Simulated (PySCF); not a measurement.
Gas-phase reaction: 3 C2H6 + 3 C3H4 (propyne) → 5 C3H6 (cyclic)

Energies from PySCF (xtb for GFN2), thermal terms from the rigid-rotor harmonic-oscillator model, ideal gas at 1 bar. 'Table' is the NASA 1993 thermochemical table (part measured, part estimated). † marks an energy on the PBE0/def2-TZVP geometry and frequencies; other levels use their own. CCSD(T) freezes the core. 6-31G* has spherical d functions here. All species are closed-shell singlets. CCSD(T) isn't extrapolated to the basis-set limit.

| level | ΔH°(298 K), kJ |
|---|---|
| table | -35.5 |
| BLYP/def2-TZVP† | 52.3 |
| CCSD(T)/def2-TZVPP† | ___ |
| GFN2-xTB | -195.5 |
| HF/6-31G* | ___ |
| PBE/def2-SVP | -138.7 |
| PBE0/def2-QZVP† | -131.6 |
| PBE0/def2-TZVP | -133.0 |
| r2SCAN/def2-TZVP† | ___ |
| LDA/def2-TZVP† | ___ |

What belongs in the gaps?


- CCSD(T)/def2-TZVPP†, ΔH°(298 K), kJ: -37.4
- HF/6-31G*, ΔH°(298 K), kJ: -13.6
- r2SCAN/def2-TZVP†, ΔH°(298 K), kJ: -90.7
- LDA/def2-TZVP†, ΔH°(298 K), kJ: -208.2
